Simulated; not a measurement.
# YAlB in the AlB2 type: electron–phonon coupling and resistivity, part 2 of 3

Question: is the lattice of YAlB in the AlB2 type stable, and if so, what are its coupling constant and resistivity?

DFT PBE, scalar-relativistic, plane waves, PAW; PAW set soft_1.

So far. Step 3 (Relaxing cell and atoms): The largest force is now zero by symmetry and the largest stress component 0.0019 GPa. Step 4 (Relaxing tightly for phonons): The largest force is now zero by symmetry and the largest stress component 8.2e-4 GPa, small enough for phonons. The relaxed cell has a = 3.776, c = 4.074 Å (conventional setting).

The structure was built from a prototype and need not be the compound's stable phase.

### Step 5. Lattice stability: q 2×2×2, k 6×6×4

Before any scattering is computed, the phonons show whether the structure is a minimum.

input.yaml

```yaml
crystal:
  lattice:
    - [3.7759400099, 0.0, 0.0]
    - [-1.887970005, 3.2700599717, 0.0]
    - [0.0, 0.0, 4.0738617149]
  atoms:
    - { symbol: "Y", position: [0.0, 0.0, 0.0] }
    - { symbol: B, position: [0.3333333333, 0.6666666667, 0.5] }
    - { symbol: Al, position: [0.6666666667, 0.3333333333, 0.5] }
kpoints:
  mp_grid: { grid: [6, 6, 4] }
hamiltonian:
  xc: pbe
  pseudopotentials: { kind: paw, paw: { folder: soft_1 } }
scf:
  occupations: { method: methfessel_paxton, width: 0.2 }
output:
  eigenvalues: true
phonons:
  method: dfpt
  qmesh: [2, 2, 2]
  temperatures: { t_max: 1000, t_step: 50 }
  qpath:
    path:
      - [[0.0, 0.0, 0.0], [0.5, 0.0, 0.0], [0.33333333, 0.33333333, 0.0], [0.0, 0.0, 0.0], [0.0, 0.0, 0.5], [0.5, 0.0, 0.5], [0.33333333, 0.33333333, 0.5], [0.0, 0.0, 0.5]]
      - [[0.5, 0.0, 0.5], [0.5, 0.0, 0.0]]
      - [[0.33333333, 0.33333333, 0.5], [0.33333333, 0.33333333, 0.0]]
    npoints: 10
```

The run is started by

```bash
> dft run input.yaml --threads 4 --pin off --max-ram 12288MiB --backend cpu --events-out ev --progress --plain --runs-dir out
```

Numbers of over 12 decimals in the logs are rounded to 6 here.

Log:

```text
[...]
Crystal: 3 atoms, lattice volume = 50.302 Å³
Basis set: ecut = 420 eV, 985 PW (Γ), exchange–correlation on 54×54×60 points (8 copies of the dense FFT grid, shifted against one another)
Bands: 13, of which v1, the nominal top of the filled ones, is band 9 counted from 1 (8 counted from 0)
Symmetry: 12 space group operations
k-points: 21 of 144 (time reversal used)
[...]
SCF iter   1: F=—  HF=-4543.825293 eV  |F-HF|=—  |Δ(HF+E_count)|=         —  Δρ=4.46e-2  dr2=2.14e0  ethr=3.10e-3  ⟨swp⟩=5.0  Hψ=1391  notcnv=0
[...]
SCF iter   9: F=-4543.285405 eV  HF=-4543.285405 eV  |F-HF|=0.00e0  |Δ(HF+E_count)|=  5.55e-11  S|Δr|=    0.00e0  Δρ=1.16e-7  dr2=4.38e-12  ethr=1.00e-12  ⟨swp⟩=6.4  Hψ=1155  notcnv=0
SCF 1 converged in 9 iterations: F = -4543.285405 eV  dr2 = 4.38e-12
[...]
phonons: the bands overlap, so this run is a metal and interpolates without the dipole-dipole term. If the crystal is really an insulator or semiconductor, its LO-TO splitting is missing
NSCF: frozen V_eff on 21 k-points
[...]
DFPT response loops at q = (0, 0, 0) (fractional): preconditioner auto → Kerker (q_TF=auto, 2.277 Å⁻¹) (partly filled bands, converged f_vac=0.000); β = 1.00, the filter's whole step (`scf.mixing.beta` (0.50) is not read by the response loops under this deck's `scf.mixing.preconditioner`; to damp them name `kerker` or `kerker_dos`, under which they read `scf.mixing.beta`, and type it under 1.00, their step now; both keys bind the ground state too); Broyden in place of MSR1
[...]
SCF converged after 9 iterations
Stability not checked: this state was not tested for a lower state beside it, because cold or Methfessel-Paxton smearing, or corrected tetrahedra, fill the levels in a way that the test cannot read (fill_not_monotonic; see scf.lower_state_search)
Free energy (F): -4543.285405 eV
[...]
Internal energy: -4543.279995 eV  (E = F + TS)
E sigma→0 (E₀):  -4543.284053 eV
Entropy (-TS):   -0.005411 eV (-1.804 meV/atom)
Fermi energy:    9.360403 eV
[...]
--- Band table (eV; the first three rows and the last of 21) ---
  k-point 0: bands = [... 5 lower, 8.9096, 8.9262, 8.9262, 9.0603, 12.7233, 13.2779, 13.2779, 13.4808]
  k-point 1: bands = [... 5 lower, 6.5305, 9.2542, 9.2542, 11.2787, 11.7546, 11.7546, 13.2029, 13.2029]
  k-point 2: bands = [... 5 lower, 5.1291, 9.6757, 9.6757, 11.6374, 11.6374, 11.6695, 11.6695, 12.8329]
  k-point 20: bands = [... 5 lower, 4.4109, 7.0041, 8.3838, 8.7097, 13.4767, 14.1812, 14.4363, 15.2655]
--- Phonons (Γ-DFPT): 6 representative perturbations + reference (Σ response iterations 18) ---
  ASR residual: 7.820e-5 → 0.000e0 eV/Å²; symmetrization residual: 1.629e-6 eV/Å²
  ASR residual per site (eV/Å²): 7.82e-5 3.46e-5 1.34e-5
  Γ frequencies (cm⁻¹): 0.00 0.00 0.00 166.73 243.81 243.81 317.57 560.13 560.13
--- Phonons (arbitrary-q DFPT): 4 irreducible q on the 2×2×2 mesh ---
  q = [0.0000, 0.0000, 0.0000] (star 1, of the zone-centre solve; hermiticity 2.72e-7, symmetrization 1.35e-11): -0.00 -0.00 0.00 166.73 243.81 243.81 317.57 560.13 560.13
  q = [0.0000, 0.0000, -0.5000] (star 1, 6 solved perturbations in 180 linear systems a pass and spin channel, the states on 39 of 144 k-point pairs; hermiticity 5.37e-8, symmetrization 6.26e-10): 144.28 144.28 178.60 199.01 199.01 235.39 241.88 548.73 548.73
  q = [0.0000, -0.5000, 0.0000] (star 3, 9 solved perturbations on 39 of 144 k-point pairs; hermiticity 2.30e-7, symmetrization 1.18e-10): 112.82 149.46 154.86 230.81 269.18 294.29 367.90 543.44 544.05
[...]
sum rule: each row above includes the acoustic sum rule's correction from the zone centre's row sums; it moved no ω² by more than (0.93 cm⁻¹)²
  mesh force constants: q→R imaginary residual 1.99e-17; ASR residual 7.820e-5 → 0.000e0 eV/Å²; symmetrization residual 1.066e-14 eV/Å²
  interpolated dispersion: 93 rows × 9 modes
  density of states and harmonic sums: on the 20×20×16 q-mesh, interpolated from the force constants of a 2×2×2 supercell (no non-analytic term)
  largest difference from the sums on the solved wave vectors: F 6.87e-2 eV, S 1.01e-4 and C_V 3.23e-5 eV/K
  zero-point energy: 0.159393 eV/cell   skipped modes (ω ≤ 0): 3   left out of the sums: 5.21e-5 of the cell's modes: C_V's classical limit lies that fraction below 3 k_B per atom; for a crystal, a wire or a layer, F and S can be off by more, and a phonons.interpolated_qmesh denser along its periods is the remedy for the sampling
```

Wall time 15 s (4 threads of Intel Xeon at 2.80GHz (Skylake/Cascade Lake), shared host); peak memory 0.55 GiB; 54 s of CPU time.

In the SCF lines HF is the Harris–Foulkes energy and dr2 the Hartree energy of the density residual, in eV; the loop may stop once dr2 is under the threshold and the program's other checks hold. Hψ counts applications of the Hamiltonian.

This step gave:

- zero point energy: 0.1594 eV/cell
- share of imaginary modes in the plain interpolation between solved wavevectors: 0
- highest frequency, solved or plainly interpolated: 560.1 cm⁻¹
- Debye temperature (second moment): 606 K

Solved on the 2×2×2 mesh alone; all other wavevectors are interpolated. Phonon branches along the path, in cm⁻¹:

| point | branch 1 | branch 2 | branch 3 | branch 4 | branch 5 | branch 6 | branch 7 | branch 8 | branch 9 |
| --- | --- | --- | --- | --- | --- | --- | --- | --- | --- |
| Γ | 0 | 0 | 0 | 167 | 244 | 244 | 318 | 560 | 560 |
| halfway | 88 | 105 | 130 | 198 | 252 | 296 | 308 | 553 | 556 |
| M | 113 | 150 | 155 | 231 | 269 | 294 | 368 | 543 | 544 |
| halfway | 126 | 155 | 158 | 234 | 284 | 292 | 368 | 529 | 552 |
| K | 134 | 160 | 162 | 239 | 289 | 300 | 370 | 519 | 554 |
| halfway | 104 | 118 | 138 | 206 | 259 | 306 | 309 | 548 | 557 |
| Γ | 0 | 0 | 0 | 167 | 244 | 244 | 318 | 560 | 560 |
| halfway | 89 | 89 | 113 | 204 | 228 | 228 | 288 | 554 | 554 |
| A | 144 | 144 | 179 | 199 | 199 | 235 | 242 | 549 | 549 |
| halfway | 124 | 140 | 145 | 225 | 245 | 257 | 306 | 540 | 551 |
| L | 108 | 119 | 136 | 249 | 250 | 271 | 382 | 531 | 550 |
| halfway | 97 | 102 | 139 | 255 | 269 | 285 | 373 | 524 | 554 |
| H | 80 | 96 | 141 | 261 | 266 | 321 | 360 | 517 | 558 |
| halfway | 119 | 130 | 140 | 248 | 248 | 259 | 317 | 538 | 551 |
| A | 144 | 144 | 179 | 199 | 199 | 235 | 242 | 549 | 549 |
| jump to L | 108 | 119 | 136 | 249 | 250 | 271 | 382 | 531 | 550 |
| halfway | 119 | 124 | 152 | 243 | 260 | 279 | 376 | 537 | 547 |
| M | 113 | 150 | 155 | 231 | 269 | 294 | 368 | 543 | 544 |
| jump to H | 80 | 96 | 141 | 261 | 266 | 321 | 360 | 517 | 558 |
| halfway | 123 | 135 | 137 | 250 | 277 | 312 | 365 | 518 | 556 |
| K | 134 | 160 | 162 | 239 | 289 | 300 | 370 | 519 | 554 |

The phonon branches as a text plot (rows in cm⁻¹):

```
    548 |********************************************************
    525 |        ******                **********     **    *****
    502 |
    478 |
    455 |
    432 |
    408 |
    385 |                               ***           ***
    362 |     ********                 *   *****         ********
    338 |             **              *         *
    315 |*****          ******       *      ***  *          ****
    292 |   * ********** *    **           *   *  *      ***  ***
    268 |  *  ****    ***       *     ************ *  ********
    245 |*****    ****   ******  ***********   ***********   ****
    222 |     ****    **       **  * **           ***     **
    198 |  ***          **    ** ****               **
    175 |**               ****   ***                **
    152 |    ***********        ******      ***  *****  ***** ***
    128 |   **   *********      *  *********   *****  ****   ****
    105 |  ******      ***     *       **********     **  ****
     82 |  **            **   **            ***             *
     58 | *               *  *
     35 |**                * *
     12 |*                  *
         Γ      M   K       Γ     A      L   H      A|L   M|H   K
```

Lowest modes at the softest wavevector of the mesh. Modes at q = (0.500, 0.500, 0.500), with each element's share of the kinetic energy:

| mode | frequency (cm⁻¹) | Y % | B % | Al % |
| --- | --- | --- | --- | --- |
| 1 | 107.8 | 74 | 4 | 22 |
| 2 | 118.9 | 92 | 0 | 8 |
| 3 | 136.1 | 100 | 0 | 0 |
| 4 | 248.8 | 0 | 26 | 74 |
| 5 | 250.4 | 1 | 69 | 30 |
| 6 | 271.4 | 25 | 27 | 48 |

Displacements in mode 1 (107.8 cm⁻¹), the largest set to 1, in the home cell:
```
Y1   0.87 -0.50  0.00
B2   0.00  0.00  0.68
Al3  0.00  0.00  1.00
```

Displacements in mode 6 (271.4 cm⁻¹), the largest set to 1, in the home cell:
```
Y1   0.29 -0.17  0.00
B2   0.00  0.00 -1.00
Al3  0.00  0.00 -0.84
```

Among the solved wavevectors the lowest mode, translations apart, is 108 cm⁻¹, so these are real on this k mesh.

### Step 6. Coupling and resistivity: q 2×2×2, k 6×6×4, scattering 8×8×8

A first run on coarse meshes.

input.yaml: that of step 5 with these lines changed.

```diff
@@ -28 +28,6 @@
     npoints: 10
+  electrical_resistivity:
+    mesh: [8, 8, 8]
+    temperatures: [20.0, 50.0, 77.0, 100.0, 150.0, 200.0, 300.0, 400.0, 600.0, 800.0]
+  superconductivity: { mesh: [8, 8, 8], eliashberg_equations: false }
+  electron_occupations: "off"
```

Log:

```text
[...]
Crystal: 3 atoms, lattice volume = 50.302 Å³
Basis set: ecut = 420 eV, 985 PW (Γ), exchange–correlation on 54×54×60 points (8 copies of the dense FFT grid, shifted against one another)
Bands: 13, of which v1, the nominal top of the filled ones, is band 9 counted from 1 (8 counted from 0)
Symmetry: 12 space group operations
k-points: 21 of 144 (time reversal used)
[...]
SCF iter   1: F=—  HF=-4543.825293 eV  |F-HF|=—  |Δ(HF+E_count)|=         —  Δρ=4.46e-2  dr2=2.14e0  ethr=3.10e-3  ⟨swp⟩=5.0  Hψ=1391  notcnv=0
[...]
SCF iter   9: F=-4543.285405 eV  HF=-4543.285405 eV  |F-HF|=0.00e0  |Δ(HF+E_count)|=  5.55e-11  S|Δr|=    0.00e0  Δρ=1.16e-7  dr2=4.38e-12  ethr=1.00e-12  ⟨swp⟩=6.4  Hψ=1155  notcnv=0
SCF 1 converged in 9 iterations: F = -4543.285405 eV  dr2 = 4.38e-12
[...]
SCF iter   1: F=—  HF=-4543.825293 eV  |F-HF|=—  |Δ(HF+E_count)|=         —  Δρ=4.46e-2  dr2=2.14e0  ethr=3.10e-3  ⟨swp⟩=5.0  Hψ=1391  notcnv=0
[...]
SCF iter   9: F=-4543.285405 eV  HF=-4543.285405 eV  |F-HF|=9.09e-13  |Δ(HF+E_count)|=  4.55e-11  S|Δr|=    0.00e0  Δρ=1.16e-7  dr2=4.36e-12  ethr=1.00e-12  ⟨swp⟩=3.0  Hψ=698  notcnv=0
SCF 2 converged in 9 iterations: F = -4543.285405 eV  dr2 = 4.36e-12
[...]
SCF converged after 9 iterations
[...]
Free energy (F): -4543.285405 eV
[...]
Internal energy: -4543.279995 eV  (E = F + TS)
E sigma→0 (E₀):  -4543.284053 eV
Entropy (-TS):   -0.005411 eV (-1.804 meV/atom)
Fermi energy:    9.360403 eV
[...]
--- Band table (eV; the first three rows and the last of 21) ---
  k-point 0: bands = [... 5 lower, 8.9096, 8.9262, 8.9262, 9.0603, 12.7233, 13.2779, 13.2779, 13.4808]
  k-point 1: bands = [... 5 lower, 6.5305, 9.2542, 9.2542, 11.2787, 11.7546, 11.7546, 13.2029, 13.2029]
  k-point 2: bands = [... 5 lower, 5.1291, 9.6757, 9.6757, 11.6374, 11.6374, 11.6695, 11.6695, 12.8329]
  k-point 20: bands = [... 5 lower, 4.4109, 7.0041, 8.3838, 8.7097, 13.4767, 14.1812, 14.4363, 15.2655]
[...]
ASR residual: 7.439e-5 → 0.000e0 eV/Å²; symmetrization residual: 1.723e-7 eV/Å²
  ASR residual per site (eV/Å²): 7.44e-5 3.73e-5 1.18e-5
  Γ frequencies (cm⁻¹): 0.00 0.00 0.00 166.73 243.81 243.81 317.57 560.13 560.13
--- Phonons (arbitrary-q DFPT): 4 irreducible q on the 2×2×2 mesh ---
[...]
interpolated dispersion: 93 rows × 9 modes
[...]
--- Electrical resistivity: potentials and phonons of a 2×2×2 supercell ---
  scattering by harmonic phonons alone, with no dipole-dipole term; scattering by other electrons, impurities, surfaces and spin disorder is left out, and so is spin–orbit coupling
  the resistivity is that of a variational response, whose dependence on the energy is improved iteratively
  at the Fermi level of each mesh (of a tensor a third of its trace):
           mesh   spin    states/(eV spin)  plasma energy (eV)         λ      λ_tr    ħω_log (meV)
          8×8×8                     0.5698              4.0622    0.3839    0.4171          23.692
          4×4×4                     0.6024              3.5554    0.3875    0.4496          23.845
  resistivity on the deck's mesh, µΩ·cm:
     T (K)       trace/3  mesh converged            xx            yy            zz    lowest order   relaxation time
     20.00     6.9321e-3              no     6.9025e-3     6.9025e-3     6.9914e-3       1.8607e-2         7.4981e-3
     50.00     7.5167e-1              no     7.4220e-1     7.4220e-1     7.7061e-1        1.0831e0         7.2521e-1
     77.00      2.7256e0              no      2.6735e0      2.6735e0      2.8300e0        3.2514e0          2.5436e0
    100.00      4.9676e0              no      4.8384e0      4.8384e0      5.2259e0        5.5371e0          4.6206e0
    150.00      1.0470e1              no      1.0098e1      1.0098e1      1.1215e1        1.0976e1          9.7717e0
    200.00      1.6133e1              no      1.5519e1      1.5519e1      1.7361e1        1.6558e1          1.5100e1
    300.00      2.7293e1              no      2.6268e1      2.6268e1      2.9343e1        2.7651e1          2.5604e1
    400.00      3.8211e1              no      3.6817e1      3.6817e1      4.1001e1        3.8600e1          3.5867e1
    600.00      5.9714e1              no      5.7562e1      5.7562e1      6.4019e1        6.0261e1          5.6037e1
    800.00      8.1054e1              no      7.8029e1      7.8029e1      8.7105e1        8.1788e1          7.6034e1
  mean free path at 20 K (of a tensor a third of its trace): 29622 nm by what each carries, 23651 by the Fermi surface alone
  Hall coefficient in a weak field at 20 K (a third of the trace): 4.218e-11 m³/C (how far it moves between the two finest meshes is not known); by each state's relaxation time: 4.503e-11 m³/C; by a constant relaxation time: 7.695e-11 m³/C
[...]
the resistivity times a path that all electrons share, by the Fermi surface of the deck's mesh alone (a third of the trace): 1.639e-15 Ω·m²
  not converged in the mesh (λ_tr; the resistivity at 20 K by 4.72 %; the resistivity at 50 K by 41.96 %; the resistivity at 77 K by 48.89 %; the resistivity at 100 K by 48.92 %; the resistivity at 150 K by 47.53 %; the resistivity at 200 K by 46.83 %; the resistivity at 300 K by 46.58 %; the resistivity at 400 K by 46.67 %; the resistivity at 600 K by 46.39 %; the resistivity at 800 K by 45.97 %): between neighbouri [...]
  vibrations of 8 cells: unjudged by the run; compare a larger repeat
  the changes of the potential over all sites missed a rigid shift's by 0.00 % (the site terms' by 0.01 %)
  between the force constants' wavevectors the phonons are obtained by Fourier interpolation alone: phonons.electron_occupations is off
--- Superconductivity: potentials and phonons of a 2×2×2 supercell ---
  pairing by harmonic phonons, in the closed forms alone; spin fluctuations are left out, and so is spin–orbit coupling
           mesh         λ    ħω_log (meV)  μ* declared at (meV)
          8×8×8    0.3839          23.692               30.590
          4×4×4    0.3875          23.845               31.031
  λ by the species' shares of the modes' patterns: Y 0.1715, B 0.1204, Al 0.0920
  transition temperature on the deck's mesh (K), isotropic and anisotropic, restricted to the Fermi surface (FSR) and over the full bandwidth (FBW), and the last with the density of states resolved in a narrower window:
        μ*   McMillan   Allen–Dynes      iso. FSR      iso. FBW    aniso. FSR    aniso. FBW  narrow window
      0.08      1.465         1.490             -             -             -             -              -
      0.10      0.906         0.920             -             -             -             -              -
      0.12      0.506         0.513             -             -             -             -              -
      0.13      0.360         0.365             -             -             -             -              -
      0.14      0.247         0.250             -             -             -             -              -
      0.16      0.099         0.100             -             -             -             -              -
      0.20      0.006         0.006             -             -             -             -              -
  not judged without the Eliashberg equations: between neighbouring meshes, the two finest first, λ moves by 0.92 %
  vibrations of 8 cells: unjudged by the run; compare a larger repeat
[...]
```

It took 29 s on 4 threads; peak memory 0.79 GiB; 1.7 min of CPU time.

Numbers from this step:

* resistivity at 300 K: 27.29 μΩ cm, mean of the axes
* coupling constant λ: 0.3839
* density of states at the Fermi level: 0.5698 states/eV a spin and cell
* log mean phonon energy ħω_log: 23.69 meV
* transport coupling constant λ_tr: 0.3982, 0.3982, 0.455 (xx, yy, zz)
* Drude plasma energy: 4.047, 4.047, 4.092 eV (xx, yy, zz)
* resistivity times mean free path: 16.54, 16.54, 16.09 × 10⁻¹⁶ Ω m² (xx, yy, zz)
* second-moment phonon energy ħω₂: 30.59 meV

The Eliashberg function α²F has structure finer than the step of the table below, so its rows give means over 2 meV, whole bins alone (the curve runs from 0.271 to 69.2 meV). Peaks (meV: height): α²F 13.3: 0.205, 16.0: 0.216, 17.1: 0.271, 30.7: 0.312, 33.4: 0.452, 65.9: 0.200, 68.6: 0.603; α²F tr 16.0: 0.269, 17.1: 0.316, 19.3: 0.248, 30.7: 0.299, 33.4: 0.440, 65.9: 0.241, 68.6: 0.647.

Table of Eliashberg function α²F by phonon energy; means over each step:

| phonon energy (meV) | α²F | α²F tr |
| --- | --- | --- |
| 2 | 0 | 0 |
| 4 | 7.0e-5 | 3.3e-5 |
| 6 | 5.5e-4 | 3.3e-4 |
| 8 | 0.00235 | 0.00189 |
| 10 | 0.00960 | 0.0105 |
| 12 | 0.0839 | 0.0990 |
| 14 | 0.159 | 0.185 |
| 16 | 0.180 | 0.219 |
| 18 | 0.183 | 0.220 |
| 20 | 0.0711 | 0.0871 |
| 22 | 0.0162 | 0.00785 |
| 24 | 0.0459 | 0.0386 |
| 26 | 0.0997 | 0.0984 |
| 28 | 0.167 | 0.166 |
| 30 | 0.277 | 0.268 |
| 32 | 0.231 | 0.229 |
| 34 | 0.269 | 0.271 |
| 36 | 0.133 | 0.149 |
| 38 | 0.0416 | 0.0457 |
| 40 | 0.0182 | 0.0182 |
| 42 | 0.0164 | 0.0148 |
| 44 | 0.0257 | 0.0229 |
| 46 | 0.0264 | 0.0246 |
| 48 | 2.4e-4 | 2.8e-4 |
| 50 | 0 | 0 |
| 52 | 0 | 0 |
| 54 | 0 | 0 |
| 56 | 0 | 0 |
| 58 | 0 | 0 |
| 60 | 0 | 0 |
| 62 | 0 | 0 |
| 64 | 0.0218 | 0.0257 |
| 66 | 0.160 | 0.185 |
| 68 | 0.286 | 0.299 |

Resistivity, by row:

| T (K) | ρ_xx (μΩ cm) | ρ_yy | ρ_zz | ρ by Ziman's lowest order, mean | ρ by relaxation times, mean | within 2 % of the coarser mesh |
| --- | --- | --- | --- | --- | --- | --- |
| 20 | 0.006902 | 0.006902 | 0.006991 | 0.01861 | 0.007498 | no |
| 50 | 0.7422 | 0.7422 | 0.7706 | 1.083 | 0.7252 | no |
| 77 | 2.673 | 2.673 | 2.83 | 3.251 | 2.544 | no |
| 100 | 4.838 | 4.838 | 5.226 | 5.537 | 4.621 | no |
| 150 | 10.1 | 10.1 | 11.21 | 10.98 | 9.772 | no |
| 200 | 15.52 | 15.52 | 17.36 | 16.56 | 15.1 | no |
| 300 | 26.27 | 26.27 | 29.34 | 27.65 | 25.6 | no |
| 400 | 36.82 | 36.82 | 41 | 38.6 | 35.87 | no |
| 600 | 57.56 | 57.56 | 64.02 | 60.26 | 56.04 | no |
| 800 | 78.03 | 78.03 | 87.1 | 81.79 | 76.03 | no |

By its own test the run is not converged in the mesh. λ = 0.384 and 27.3 μΩ cm at 300 K. The run's own test puts 47 % between its two finest meshes on the component of the resistivity at 300 K that moves most, so it is not converged.

(Continued in part 3 of 3.)

[Logs are printed without paths, hosts, clocks, repeated set-up lines and the standing remarks that a program may print on its own settings, such as how far it seeks lower states.]

[Hosts, paths, dates, database ids (printed as entryN), source tags and the programs' standing remarks are cut or masked in the printed files.]
